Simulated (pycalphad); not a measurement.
**Effect of Al content in Mg-Al-Li**

Computed with pycalphad from the COST 507 light-alloy database (1999), at 1 atm. The data set is of 1999 and partly superseded. Phase fractions are per mole of atoms. Kinetics are ignored, which matters at the lower temperatures.

```
alloy                    liquidus (°C)  first solid  solidus (°C)                       phases at 77 °C
-----------------------  -------------  -----------  ------------  ------------------------------------
Mg-0.27Al-0.45Li (at.%)            647          hcp           644             hcp 1.00, ALLI under 0.01
Mg-1.09Al-0.45Li (at.%)            643          hcp           628                   hcp 0.99, ALLI 0.01
Mg-1.63Al-0.45Li (at.%)            640          hcp           617  hcp 0.98, ALMG_GAMMA 0.01, ALLI 0.01
Mg-2.18Al-0.45Li (at.%)            636          hcp           605  hcp 0.97, ALMG_GAMMA 0.03, ALLI 0.01
```

Database names, with the compositions (at.%) that they take in these runs: ALLI: Al 50 Li 49; ALMG_GAMMA: Mg 59 Al 41.
